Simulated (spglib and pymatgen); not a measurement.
Space group P-3m1 (No. 164); a = b = 2.8566 Å, c = 4.6014 Å, α = β = 90.00°, γ = 120.00°

| atom | site | symmetry | x | y | z |
|---|---|---|---|---|---|
| Mn | 1b | -3m. | 0.0000 | 0.0000 | 0.5000 |
| O | 2d | 3m. | 0.6667 | 0.3333 | 0.2937 |

In a 2×2×2 supercell of the conventional cell, repeated periodically, the Mn atom at (0.0000, 0.0000, 0.5000) of the first cell is replaced by Sc; no atom relaxes.

Q: Give the symmetry of the changed crystal and its independent sites.

A: Trigonal, point group -3m (order 12, from 12), Pearson symbol hP24. Sites in one of the equivalent settings:

Space group P-3m1 (No. 164); a = b = 5.7132 Å, c = 9.2027 Å, α = β = 90.00°, γ = 120.00°

```csv
atom,site,symmetry,x,y,z
Sc,1a,-3m.,0.0000,0.0000,0.0000
Mn,1b,-3m.,0.0000,0.0000,0.5000
Mn,3e,.2/m.,0.0000,0.5000,0.0000
Mn,3f,.2/m.,0.5000,0.5000,0.5000
O,6i,.m.,0.1667,0.3333,0.1031
O,6i,.m.,0.3333,0.1667,0.3969
O,2d,3m.,0.6667,0.3333,0.1031
O,2d,3m.,0.3333,0.6667,0.3969
```

Coordinates from mp-25223 of the Materials Project (computed, not measured). Worked out with spglib and pymatgen to 0.01 Å.
